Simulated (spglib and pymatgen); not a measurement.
An unreduced description of a crystal follows.

```cif
data_C4O8Pb2
_chemical_formula_sum 'C4 O8 Pb2'
_space_group_name_H-M_alt 'P 1'
_space_group_IT_number 1
_cell_length_a 10.71937
_cell_length_b 5.72883
_cell_length_c 5.75580
_cell_angle_alpha 114.636
_cell_angle_beta 122.750
_cell_angle_gamma 42.333
loop_
_space_group_symop_operation_xyz
  'x, y, z'
loop_
_atom_site_label
_atom_site_type_symbol
_atom_site_fract_x
_atom_site_fract_y
_atom_site_fract_z
_atom_site_occupancy
C1 C 0.43804 0.11932 0.87264 1
C2 C 0.98341 0.05684 0.49884 1
C3 C 0.89337 0.42994 0.49680 1
C4 C 0.43874 0.36746 0.12300 1
O1 O 0.51166 0.04360 0.71323 1
O2 O 0.95393 0.90862 0.26263 1
O3 O 0.92285 0.57816 0.73301 1
O4 O 0.36351 0.00465 0.84092 1
O5 O 0.07728 0.92753 0.72820 1
O6 O 0.51327 0.48213 0.15472 1
O7 O 0.79950 0.55925 0.26744 1
O8 O 0.36512 0.44318 0.28241 1
Pb1 Pb 0.67771 0.26308 0.84544 1
Pb2 Pb 0.19907 0.22370 0.15020 1
```

What is the symmetry of this crystal? Give space group, standard cell and sites.

Triclinic, point group -1, Pearson symbol aP14; the primitive cell holds 14 atoms. Sites, in one of the equivalent choices of origin:

Space group P-1 (No. 2); a = 5.729 Å, b = 5.756 Å, c = 7.127 Å, α = 70.79°, β = 88.36°, γ = 65.36°

```csv
atom,site,symmetry,x,y,z
Pb,2i,1,0.2590,0.8917,0.2607
C,2i,1,0.1244,0.3752,0.4997
C,2i,1,0.6415,0.4560,0.0450
O,2i,1,0.1265,0.1421,0.5733
O,2i,1,0.6770,0.5915,0.1389
O,2i,1,0.8192,0.2493,0.0155
O,2i,1,0.3136,0.4180,0.4251
```

Structure: Materials Project mp-22747, relaxed with DFT. Worked out with spglib and pymatgen to 0.01 Å.
